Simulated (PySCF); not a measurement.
Gas-phase reaction: B3N3Cl3H3 + 3 BCl3 + 3 BH → borazine + 6 BCl2

Energies from PySCF (xtb for GFN2), thermal terms from the rigid-rotor harmonic-oscillator model, ideal gas at 1 bar. † marks an energy on the PBE0/def2-TZVP geometry and frequencies; other levels use their own. MP2 and CCSD(T) freeze the core. Open shells (unrestricted): BCl2 (multiplicity 2); the rest are closed-shell singlets. GFN2 has no spin-polarisation term. MP2 isn't extrapolated to the basis-set limit; its ΔH°(298 K) is 140.5 kJ in def2-SVP and 166.7 kJ in def2-TZVPP. CCSD(T) isn't extrapolated to the basis-set limit. The harmonic model lacks anharmonicity and excited electronic states, which grow with temperature; levels with a mode under 35 cm⁻¹ are left out. Soft modes under 120 cm⁻¹ make the harmonic entropy rough for B3N3Cl3H3.

ΔH° and ΔS° at 298 K: CCSD(T)/def2-SVP† 206 kJ, 143 J/K; GFN2-xTB -38 kJ, 130 J/K; M06-2X/def2-TZVP† 127 kJ, 143 J/K; MP2/def2-SVP† 140 kJ, 143 J/K.

Task: With the heat capacities included, give log10 K (1 bar) at 500, 600, 800, 1200, 2500 K from CCSD(T)/def2-SVP†, GFN2-xTB, M06-2X/def2-TZVP†, MP2/def2-SVP†.

Result: 
```
T (K)  CCSD(T)/def2-SVP†  GFN2-xTB  M06-2X/def2-TZVP†  MP2/def2-SVP†
-----  -----------------  --------  -----------------  -------------
500                -14.3      10.5               -6.0           -7.4
600                -10.9       9.6               -4.0           -5.2
800                 -6.7       8.5               -1.5           -2.4
1200                -2.7       7.2                0.8            0.2
2500                 1.2       5.5                2.9            2.6
```
